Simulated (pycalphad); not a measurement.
All values are pycalphad results on the COST 507 light-alloy database (1999) (1 atm), not direct measurements. These are 1990s assessments: newer ones move some temperatures and phases. Not assessed as a whole: an extrapolation from subsystems, which can miss ternary compounds. Phase fractions are per mole of atoms.

Task: Give the equilibrium state of Al-6.08Cu-2.68Fe (at.%) at 652 °C.

Result: liquid, fraction 0.902, with 6.7 Cu, 0.39 Fe at.%; AL13FE4, fraction 0.098, with no Cu, 23.7 Fe at.%.

Task: Give the equilibrium state of Al-6.08Cu-2.68Fe (at.%) at 402 °C.

Result: fcc, fraction 0.715, with 0.65 Cu, <0.01 Fe at.%; ALCU_THETA, fraction 0.172, with 32.8 Cu, no Fe at.%; AL13FE4, fraction 0.114, with no Cu, 23.6 Fe at.%.

Database names, with the compositions (at.%) that they take in these runs: AL13FE4: Al 76 Fe 24; ALCU_THETA: Al 67 Cu 32. An entry "none" or "no" means that the model of the phase leaves that element out.
